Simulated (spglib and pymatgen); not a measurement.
Space group R3, hexagonal axes (No. 146); a = 5.5669 Å, b = 5.5669 Å, c = 14.5062 Å, α = 90.00°, β = 90.00°, γ = 120.00°

```csv
atom,site,symmetry,x,y,z
Na,3a,3.,0.0000,0.0000,0.7740
Na,3a,3.,0.0000,0.0000,0.4901
Na,3a,3.,0.0000,0.0000,0.2724
Mo,3a,3.,0.0000,0.0000,0.9998
O,9b,1,0.0438,0.3049,0.0502
F,9b,1,0.6421,0.0532,0.2291
```

### Question
Which lines does a powder of this crystal give with Cu Kα radiation (λ = 1.54184 Å)?

### Answer
Simulated powder pattern, Cu Kα, λ = 1.54184 Å (kinematic, ideal powder, no thermal factors, no anomalous dispersion; the 30 strongest lines at most, above 1 %, up to 2θ = 90°):

```csv
2θ (°),I/Imax (%),hkl
18.35,30,(0003)
19.40,100,(1 0 -1 1)
22.14,85,(0 1 -1 2)
30.85,80,(1 0 -1 4)
32.16,52,(1 1 -2 0)
36.13,11,(0 1 -1 5)
37.27,48,(2 -1 -1 3)+(1 1 -2 3)
37.83,6.7,(0 2 -2 1)
45.17,47,(0 2 -2 4)
47.77,5.5,(1 0 -1 7)
49.14,6.2,(2 0 -2 5)
49.97,35,(2 -1 -1 6)+(1 1 -2 6)
50.48,8.3,(3 -1 -2 1)+(2 1 -3 1)
51.73,11,(3 -2 -1 2)+(1 2 -3 2)
54.03,16,(0 1 -1 8)
56.52,36,(3 -1 -2 4)+(2 1 -3 4)
57.33,29,(3 0 -3 0)
59.95,11,(3 -2 -1 5)+(1 2 -3 5)
60.73,6.2,(0 3 -3 3)+(3 0 -3 3)
64.28,8.1,(2 0 -2 8)
67.10,7.0,(1 1 -2 9)+(2 -1 -1 9)
67.27,7.7,(2 2 -4 0)
67.42,6.6,(1 0 -1 10)
70.76,6.6,(1 3 -4 1)+(4 -3 -1 1)
71.78,6.9,(4 -1 -3 2)+(3 1 -4 2)
73.71,10,(1 2 -3 8)+(3 -2 -1 8)
75.83,9.8,(1 3 -4 4)+(4 -3 -1 4)
79.46,6.2,(2 2 -4 6)+(4 -2 -2 6)
85.57,6.0,(2 1 -3 10)+(3 -1 -2 10)
88.10,6.2,(2 -1 -1 12)+(1 1 -2 12)
```

The structure is the DFT-relaxed one (GGA, GGA+U or r2SCAN) of Materials Project entry mp-18753. (spglib and pymatgen; tolerance 0.01 Å.)
